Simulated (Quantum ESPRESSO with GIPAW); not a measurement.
# Working through the 19F shielding tensor of K2TeOF4

A GIPAW calculation (PBEsol, plane-wave PAW, Quantum ESPRESSO with GIPAW in a patched development version; no macroscopic shape term) gives this shielding tensor, in ppm and Cartesian axes, for one F site of K2TeOF4 (atom 7; bound to TeK3; site symmetry 1):

```
    197.69       -3.11     -117.11
     -1.92       65.59        2.03
   -117.68        6.32      180.91
```

The cell is the Cmcm form of a database entry, atoms relaxed, static and at 0 K, with no spin-orbit coupling beside its heavy atoms.

**Task.** Find the isotropic shielding, the principal values, span and skew, and the reduced anisotropy and asymmetry.

1. The isotropic value is a third of the trace: (197.69 + 65.59 + 180.91) / 3 = 148.1 ppm.

2. Line positions depend to first order on the symmetric part alone, (σ + σᵀ)/2. The antisymmetric part, at most 2.1 ppm here, drops out. Less the isotropic value, the symmetric part is

```
     49.63       -2.51     -117.40
     -2.51      -82.47        4.18
   -117.40        4.18       32.85
```

3. For this traceless matrix D, let p = tr(D²)/6 = 6326 and q = det(D)/2 = 501784. With φ = arccos(q / p^(3/2)) / 3 = 1.39°, the eigenvalues are 2√p cos(φ + 120°·m): 159.0, -76.2 and -82.8. So σ11 = 65.2, σ22 = 71.9 and σ33 = 307.1 ppm.

4. Span Ω = σ33 − σ11 = 241.9 ppm. Skew κ = 3(σ_iso − σ22)/Ω = 0.94.

5. In the Haeberlen order, zz is the value farthest from σ_iso (307.1), yy the nearest (71.9). The reduced anisotropy is σ_zz − σ_iso = 159.0 ppm and η = (σ_yy − σ_xx)/(σ_zz − σ_iso) = 0.04.

6. From the shielding alone, a static powder pattern of a rigid site is 241.9 ppm wide, with its peak 235.2 ppm from the most shielded edge; dipolar couplings among these abundant spins would blur it.

Measured cost of this study's runs, whether or not they are used above (PBEsol, K2TeOF4, 16 atoms, k-mesh 3×3×3), all on 4 MPI ranks of Arm Neoverse V2, shared host:

| program | run | cutoff | runs | wall time |
| --- | --- | --- | --- | --- |
| Quantum ESPRESSO's pw.x | SCF | 55 Ry | 2 | 88 to 90 s each |
| Quantum ESPRESSO's pw.x | relaxation of atoms | 50 Ry | 1 | 19 min |
| Quantum ESPRESSO's gipaw.x | NMR shieldings | 55 Ry | 1 | 22 min |

Each time is that of one step. Some steps read the files of earlier runs, which need not all be listed here.

[Banner, clock, file and message-heading lines were taken out of the pw.x and gipaw.x logs.]

[Logs are printed without paths, hosts, clocks, repeated set-up lines and the standing remarks that a program may print on its own settings, such as how far it seeks lower states.]

[Hosts, paths, dates, database ids (printed as entryN), source tags and the programs' standing remarks are cut or masked in the printed files.]

[This study's Quantum ESPRESSO runs used a patched development version (8.0dev).]
